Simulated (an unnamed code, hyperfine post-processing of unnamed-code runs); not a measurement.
# 7Li NMR of paramagnetic LiV3O4F2, part 2 of 2

Wanted: contact shifts and dipolar anisotropies of 7Li, 19F and 17O in paramagnetic LiV3O4F2 at 330 K.

DFT, PBEsol+U, plane-wave PAW, default files, collinear spin, scalar-relativistic.

So far. Step 2 (Saturated spin state): Spin density in the ac plane at fractional y = 0.184, with atoms of F and O and Li within 0.2 Å of it.

### 3. Spin flips

Above the ordering point the moments are not free: their couplings set the Weiss constant, which scales every shift. Reversing one ion measures these couplings, and shows at once how much of each shift that ion sends.

The input, input.yaml:

```yaml
crystal:
  lattice:
    - [5.1700131311, 0.0, 0.0]
    - [-2.5053467966, 4.5296162171, 0.0]
    - [-0.1927753638, -2.886172083, 4.7049486697]
  atoms:
    - { symbol: V, position: [0.6606111634, 0.319151032, 0.9427434454], spin: -1.5 }
    - { symbol: V, position: [0.3543185841, 0.6791233851, 0.0064328627], spin: 1.5 }
    - { symbol: V, position: [0.8667576542, 0.7485074614, 0.5826488429], spin: 1.5 }
    - { symbol: F, position: [0.4550899264, 0.1844461087, 0.2559927457] }
    - { symbol: F, position: [0.0728797149, 0.5196911852, 0.2509898537] }
    - { symbol: O, position: [0.2443593002, 0.1927635017, 0.7504155154] }
    - { symbol: O, position: [0.9418811174, 0.5352601974, 0.7740994241] }
    - { symbol: O, position: [0.7043220898, 0.742526862, 0.2472874209] }
    - { symbol: O, position: [0.5947856508, 0.863493261, 0.8027082191] }
    - { symbol: Li, position: [0.1049997988, 0.2150340057, 0.38667967] }
magnetization:
  spin_polarized: true
kpoints:
  mp_grid: { grid: [6, 6, 5] }
scf:
  lower_state_search: "off"
  occupations: { method: fermi_dirac, width: 0.02 }
hamiltonian:
  xc: pbesol
  hubbard: [{ species: V, l: d, u_eff: 3.25 }]
output:
  efg:
    contact_densities: true
    quadrupole_moments_barn: { V: -0.052, O: -0.02558, Li: -0.0401 }
  forces: false
```

Run with:

```console
> dft run input.yaml --threads 4 --pin off --max-ram 8192MiB --backend cpu --events-out ev --progress --plain --runs-dir out
```

The program printed:

```text
[a pick of lines, long numbers rounded; other set-up, energy and force rows are left out]
[...]
atom   1  V  V_zz =    +7.527957   η = 0.7320   by run symmetry: allowed   C_q = -9.4653 MHz
[...]
atom   2  V  V_zz =    -7.711293   η = 0.4514   by run symmetry: allowed   C_q = +9.6958 MHz
[...]
atom   3  V  V_zz =    +6.752623   η = 0.5453   by run symmetry: allowed   C_q = -8.4904 MHz
[...]
atom   4  F  V_zz =    -4.788150   η = 0.9868   by run symmetry: allowed
[...]
atom   5  F  V_zz =    -4.814927   η = 0.7260   by run symmetry: allowed
[...]
atom   6  O  V_zz =    -3.724054   η = 0.7736   by run symmetry: allowed   C_q = +2.3034 MHz
[...]
atom   7  O  V_zz =    -3.083802   η = 0.5436   by run symmetry: allowed   C_q = +1.9074 MHz
[...]
atom   8  O  V_zz =    -3.430909   η = 0.7603   by run symmetry: allowed   C_q = +2.1221 MHz
[...]
atom   9  O  V_zz =    -3.168478   η = 0.8041   by run symmetry: allowed   C_q = +1.9598 MHz
[...]
atom  10  Li V_zz =    +0.084393   η = 0.6806   by run symmetry: allowed   C_q = -0.0818 MHz
[...]
Occupation matrices written to <dir>
```

It took 88 s on 4 threads of Arm Neoverse V1, shared host; peak memory 1.2 GiB; 5.7 min of CPU time.

The parallel state has -12704.8219 eV at zero smearing. Each flip reverses one ion with all its periodic images. It gives an energy and, by half the change of the contact field, the share of that set of ions in each shift at 330 K (ppm; atoms of one site can get unlike shares):

| atom reversed | energy (eV) | change (meV) | Li | F(1) | F(2) | O(1) | O(2) | O(3) | O(4) |
| --- | --- | --- | --- | --- | --- | --- | --- | --- | --- |
| V1 | -12704.7568 | 65.1 | 106 | 1690 | 503 | -2390 | -2400 | -944 | -2230 |
| V2 | -12704.7406 | 81.3 | -23 | -2.5 | 253 | -2220 | -1580 | -1910 | -2860 |
| V3 | -12704.7017 | 120.2 | -48 | 1040 | 988 | -3030 | -2250 | -1940 | -3160 |

In mean-field theory Θ = ΔE (S + 1) / (6 S k_B), as a plain mean over the flips, not weighted by how often each ion occurs: Θ = 344 K. Couplings between an ion and its own images are missing, but in this cell they lie beyond the nearest magnetic neighbours. Θ = 0 is used for the shifts.

### 4. Other levels of theory

Spin transfer to the ligands hangs on how far the functional delocalises the open shell, so other levels show how much the fields depend on it.

Contact fields (T) with all moments parallel; times on 4 threads of Arm Neoverse V1, shared host. Each level takes the cutoff that its files ask for.

| level | moment (μB) | time | Li | F(1) | F(2) | O(1) | O(2) | O(3) |
| --- | --- | --- | --- | --- | --- | --- | --- | --- |
| PBEsol +U V 3.25 eV | 6.00 | 93 s | 0.0165 | 1.02 | 0.663 | -2.79 | -2.32 | -1.77 |
| PBEsol +U V 2 eV | 6.00 | 100 s | 0.00536 | 1.24 | 0.823 | -2.68 | -2.06 | -1.64 |
| r2SCAN +U V 2 eV | 6.00 | 2.9 min | 0.00740 | 1.66 | 1.30 | -0.991 | -1.27 | -0.899 |

### 5. Scaling to the paramagnet

The shift is δ = B · g μB (S + 1) / (3 k_B (T − Θ)) with g = 2; at 330 K and Θ = 0 K one tesla gives 2714 ppm. The anisotropy is a sum over point dipoles on the V ions, scaled alike; on atoms bound to V, spin in their own p shell adds an anisotropy that this leaves out.

| site | nucleus | δ_iso (ppm) | reduced anisotropy (ppm) | asymmetry |
| --- | --- | --- | --- | --- |
| Li | 7Li | 45 | -215 | 0.48 |
| F(1) | 19F | 2760 | -1020 | 0.92 |
| F(2) | 19F | 1800 | -1020 | 0.62 |
| O(1) | 17O | -7580 | -1700 | 1.00 |
| O(2) | 17O | -6290 | -1730 | 0.56 |
| O(3) | 17O | -4800 | -1630 | 0.83 |
| O(4) | 17O | -8150 | -1870 | 0.32 |

The reduced anisotropy is δ_zz − δ_iso, with zz the principal value farthest from δ_iso. The Weiss constant adds its own doubt: exchange couplings from semilocal functionals with a U can miss even their sign, and a Θ lower by 100 K would lower every shift by 23 %.

19F MAS at 11.7 T (468.9 MHz), 60 kHz, 330 K; contact and dipolar shift alone, no orbital or quadrupolar part; the isotropic lines and the strongest sidebands, 30 of 37 lines. Lines of the NMR spectrum (strongest = 100):

| position (ppm) | label | intensity |
| --- | --- | --- |
| 903.4 | F(2) -7 | 26 |
| 1031.4 | F(2) -6 | 45 |
| 1159.4 | F(2) -5 | 57 |
| 1287.3 | F(2) -4 | 45 |
| 1415.3 | F(2) -3 | 48 |
| 1543.2 | F(2) -2 | 49 |
| 1671.2 | F(2) -1 | 62 |
| 1735.5 | F(1) -8 | 12 |
| 1799.1 | F(2) centre | 80 |
| 1863.5 | F(1) -7 | 27 |
| 1927.1 | F(2) +1 | 100 |
| 1991.5 | F(1) -6 | 47 |
| 2055.1 | F(2) +2 | 94 |
| 2119.4 | F(1) -5 | 56 |
| 2183.0 | F(2) +3 | 81 |
| 2247.4 | F(1) -4 | 54 |
| 2311.0 | F(2) +4 | 77 |
| 2375.3 | F(1) -3 | 38 |
| 2438.9 | F(2) +5 | 56 |
| 2503.3 | F(1) -2 | 63 |
| 2566.9 | F(2) +6 | 26 |
| 2631.2 | F(1) -1 | 78 |
| 2759.2 | F(1) centre | 90 |
| 2887.2 | F(1) +1 | 89 |
| 3015.1 | F(1) +2 | 73 |
| 3143.1 | F(1) +3 | 42 |
| 3271.0 | F(1) +4 | 59 |
| 3399.0 | F(1) +5 | 60 |
| 3526.9 | F(1) +6 | 44 |
| 3654.9 | F(1) +7 | 24 |

### 6. Outcome

```yaml
spin_of_v: 1.00
weiss_constant_mean_field_rough_not_used: 344 K
7li_contact_shift_at_330_k_theta_0_k: 45 ppm
19f_contact_shift_at_330_k_theta_0_k: 2760, 1800 ppm
17o_contact_shift_at_330_k_theta_0_k: -7580, -6290, -4800, -8150 ppm
```

At 330 K the V moments shift 7Li on Li by 45 ppm, 19F on F(1) by 2760 ppm, 19F on F(2) by 1800 ppm, 17O on O(1) by -7580 ppm, 17O on O(2) by -6290 ppm and 17O on O(3) by -4800 ppm, scaled with a pure Curie law. No measured Weiss constant is at hand, and the one from single flips is too rough to scale with, so the shifts are given for a pure Curie law; the couplings found are strong, so their size is uncertain by a factor of two or more. Over the levels shown that keep the moment, the field at Li runs from 0.00536 T (PBEsol +U V 2 eV) to 0.0165 T (PBEsol +U V 3.25 eV). 2 further runs of this session (trial settings, or flips that did not finish) are not shown. All this holds only well above the ordering temperature and the strongest exchange, neither of which is computed. The orbital (chemical) shift and the pseudocontact shift from g anisotropy are not included. The moment is taken as spin only; V in this state can carry an orbital part, which tends to lower the real effective moment. Couplings this strong may order the moments above this temperature, where no paramagnetic shift is seen. For anions bound to the magnetic ion the point-dipole anisotropy lacks the spin in their own p orbitals, and their lines are broad and relax fast. On O(2), O(3) and O(4) total and valence fields differ by over a quarter of the total (by up to 0.42 times the total); that core part hangs on the functional and on the program's treatment of the cores, and where it exceeds the total neither size nor sign of the shift is settled. The dipole sum is for a spherical crystallite; bulk susceptibility, which broadens real lines, and quadrupolar couplings are left out.

[Logs are printed without paths, hosts, clocks, repeated set-up lines and the standing remarks that a program may print on its own settings, such as how far it seeks lower states.]

[Hosts, paths, dates, database ids (printed as entryN), source tags and the programs' standing remarks are cut or masked in the printed files.]
